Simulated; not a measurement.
Species: SiF (charge 0, doublet). SMILES: F[Si]
Structure (B3LYP-D3(BJ)/def2-TZVP minimum search):
```
Si
F 1 1.6188
```
Charge 0, spin multiplicity 2.

Quantity: atomisation energy (electronic, to ground-state atoms), in eV. Valence correlation only, unless marked. UHF or UKS for open shells. No spin-orbit coupling. No relativistic terms. The coupled-cluster limit lacks core correlation, which all-electron functionals hold. CBS marks a two-point X^-3 extrapolation of the correlation energy; Hartree-Fock from the larger set (for Q and 5 zeta extrapolated as (X+1)exp(-9√X)).

```csv
level,program,atomisation energy (eV)
SVWN5/def2-TZVPD,unnamed code,7.21
r2SCAN-D4/def2-TZVPD,unnamed code + dftd4,6.09
PBE0/def2-SVP,unnamed code,5.75
PBE0-D4/def2-TZVPD,unnamed code + dftd4,6.00
```

Question: Predict the CCSD(T)/CBS(cc-pV(Q+d)Z,cc-pV(5+d)Z) result.

Answer: 6.17 eV, so PBE0-D4/def2-TZVPD differs from it by -0.17 eV.
